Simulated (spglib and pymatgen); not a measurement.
**Gd(Tl3Te2)3 in I4/m**

Space group I4/m (No. 87); a = 8.8583 Å, b = 8.8583 Å, c = 13.0651 Å, α = 90.00°, β = 90.00°, γ = 90.00°

```csv
atom,site,symmetry,x,y,z
Gd,2a,4/m..,0.0000,0.0000,0.0000
Tl,2b,4/m..,0.0000,0.0000,0.5000
Tl,16i,1,0.1540,0.3598,0.1594
Te,4e,4..,0.0000,0.0000,0.2359
Te,8h,m..,0.3224,0.1506,0.0000
```

**Question.** List all atoms of the conventional cell.

**Answer.** 32 atoms, in fractional coordinates:

```json
[
 {"atom": "Gd", "x": "0.0000", "y": "0.0000", "z": "0.0000"},
 {"atom": "Gd", "x": "0.5000", "y": "0.5000", "z": "0.5000"},
 {"atom": "Tl", "x": "0.0000", "y": "0.0000", "z": "0.5000"},
 {"atom": "Tl", "x": "0.5000", "y": "0.5000", "z": "0.0000"},
 {"atom": "Tl", "x": "0.1402", "y": "0.6540", "z": "0.3406"},
 {"atom": "Tl", "x": "0.1402", "y": "0.6540", "z": "0.6594"},
 {"atom": "Tl", "x": "0.1540", "y": "0.3598", "z": "0.1594"},
 {"atom": "Tl", "x": "0.1540", "y": "0.3598", "z": "0.8406"},
 {"atom": "Tl", "x": "0.3460", "y": "0.1402", "z": "0.3406"},
 {"atom": "Tl", "x": "0.3460", "y": "0.1402", "z": "0.6594"},
 {"atom": "Tl", "x": "0.3598", "y": "0.8460", "z": "0.1594"},
 {"atom": "Tl", "x": "0.3598", "y": "0.8460", "z": "0.8406"},
 {"atom": "Tl", "x": "0.6402", "y": "0.1540", "z": "0.1594"},
 {"atom": "Tl", "x": "0.6402", "y": "0.1540", "z": "0.8406"},
 {"atom": "Tl", "x": "0.6540", "y": "0.8598", "z": "0.3406"},
 {"atom": "Tl", "x": "0.6540", "y": "0.8598", "z": "0.6594"},
 {"atom": "Tl", "x": "0.8460", "y": "0.6402", "z": "0.1594"},
 {"atom": "Tl", "x": "0.8460", "y": "0.6402", "z": "0.8406"},
 {"atom": "Tl", "x": "0.8598", "y": "0.3460", "z": "0.3406"},
 {"atom": "Tl", "x": "0.8598", "y": "0.3460", "z": "0.6594"},
 {"atom": "Te", "x": "0.0000", "y": "0.0000", "z": "0.2359"},
 {"atom": "Te", "x": "0.0000", "y": "0.0000", "z": "0.7641"},
 {"atom": "Te", "x": "0.5000", "y": "0.5000", "z": "0.2641"},
 {"atom": "Te", "x": "0.5000", "y": "0.5000", "z": "0.7359"},
 {"atom": "Te", "x": "0.1506", "y": "0.6776", "z": "0.0000"},
 {"atom": "Te", "x": "0.1776", "y": "0.3494", "z": "0.5000"},
 {"atom": "Te", "x": "0.3224", "y": "0.1506", "z": "0.0000"},
 {"atom": "Te", "x": "0.3494", "y": "0.8224", "z": "0.5000"},
 {"atom": "Te", "x": "0.6506", "y": "0.1776", "z": "0.5000"},
 {"atom": "Te", "x": "0.6776", "y": "0.8494", "z": "0.0000"},
 {"atom": "Te", "x": "0.8224", "y": "0.6506", "z": "0.5000"},
 {"atom": "Te", "x": "0.8494", "y": "0.3224", "z": "0.0000"}
]
```

Structure: Materials Project mp-1188567, relaxed with DFT. (spglib and pymatgen; tolerance 0.01 Å.)
